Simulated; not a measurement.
A self-consistent single point of SrTiO3 (P1, 5 atoms in the cell) with the unnamed code.

Method of the run: HSE06, default PAW files made with PBE (plane waves; the unnamed code).

```
CELL_PARAMETERS angstrom
      3.91270     0.00000     0.00000
      0.00000     3.91270     0.00000
      0.00000     0.00000     3.91270
ATOMIC_POSITIONS crystal
  Sr 0.99885 0.00104 0.00034
  Ti 0.50181 0.50005 0.50235
  O  0.49525 0.00215 0.50437
  O  0.99714 0.49009 0.50895
  O  0.50694 0.50666 0.98399
```

Reference input (self-consistent single point, DFT, HSE06, plane waves, default PAW files made with PBE): basis.ecutwfc = 420 eV; kpoints.mp_grid.grid = 4 4 4; hamiltonian.xc = hse06; hamiltonian.pseudopotentials = {kind: paw} (the program's default PAW files); scf.occupations.method = fixed. This run's input differs from it in these lines:

Input for the unnamed code:
```diff
@@ -12,3 +12,3 @@
 basis:
-  ecutwfc: 420.0
+  ecutwfc: 380.0
 kpoints:
```

Log, with long lists cut:

```
   [... inner SCF lines left out ...]
SCF 1 stopped early in 2 iterations: F = -7754.334348 eV  dr2 = 2.84e-4
Functional: x = pbe(κ = 0.804, μ = 0.2195149727645171) + 0.25 (exact − pbe) at short range (hse, ω = 0.20786987370883472 Å⁻¹), c = pbe(β = 0.06672455060314922); HSE06 as pw.x's `hse` composes it (authors' and Libxc's form: `xc: wpbeh`)
Exchange kernel: α = 0.2500, screened, ω = 0.2079 Å⁻¹, Wigner–Seitz truncation, v(0) = 1032.6738 eV·Å³, q-mesh 4×4×4, nearest image of the exchange supercell L = 15.65 Å, pair-density grid 20×20×20, without the augmentation charges, whose exchange [...]
SCF 2 stopped early in 8 iterations: F = -7756.067836 eV  dr2 = 1.23e-6
hybrid outer 1: dexx = +2.832e-2 eV, tail = 8.44e-5 eV
Exchange kernel: α = 0.2500, screened, ω = 0.2079 Å⁻¹, Wigner–Seitz truncation, v(0) = 1032.6738 eV·Å³, q-mesh 4×4×4, nearest image of the exchange supercell L = 15.65 Å, pair-density grid 20×20×20, without the augmentation charges, whose exchange [...]
SCF 3 converged in 6 iterations: F = -7756.067025 eV  dr2 = 1.17e-9
hybrid outer 2: dexx = +2.251e-6 eV, tail = 4.85e-8 eV, Δε = 2.74e-3 eV (about 6.80e-5 eV left of the loop's levels), ΔF = 4.32e-3 eV/Å (tail 7.85e-4)
hybrid SCF converged: 2 outer / 14 inner (+2 warm-up), last move |dexx| = 2.25e-6 eV, tail = 4.85e-8 eV
Stability not checked (fock_operator)
Free energy (F): -7756.067024 eV
Frozen-core exchange: fock
Internal energy: -7756.067024 eV  (E = F + TS)
E sigma→0 (E₀):  -7756.067024 eV
Fermi energy:    8.909834 eV
--- Forces (eV/Å), atoms counted from 1 ---
  atom   1  Sr     0.02035580     0.00236224    -0.08125644
  atom   2  Ti     0.02270025    -0.01964348     0.20650734
  atom   3  O     -0.00291196    -0.14898356    -0.47186217
  atom   4  O      0.12809862     0.19852813    -0.53805554
  atom   5  O     -0.16823200    -0.03224551     0.88463500
--- Stress (GPa, compression-positive) ---
       -2.092616      -0.016975      -0.129991
       -0.016975      -2.177102      -0.002193
       -0.129991      -0.002193      -1.604916
  P = ⅓ Tr σ = -1.9582 GPa (-19.582 kbar)
  The stress holds the Pulay correction. Without it, at fixed plane waves, as pw.x and ABINIT print it: P = -4.1583 GPa
```

The run converged, with 16 iterations in all over 3 SCF loops. Against the reference run the free energy rises by 12.8 meV/atom, the pressure moves little (-1.98 to -1.96 GPa), the largest force hardly changes (0.903 to 0.901 eV/Å) and the gap on the mesh moves little (3.346 to 3.343 eV).

The starting cell comes from a database of computed structures (which also holds hypothetical and non-ambient phases and stackings), without a prior relaxation at this level. Its atoms were displaced at random from the sites of space group no. 221. The unnamed code's pressure includes its estimate of the finite-basis (Pulay) stress. Without the estimate this run gives -4.16 GPa. The cutoff lies below the one recommended for these files.

Cost on one core of a shared machine: roughly 2 min.
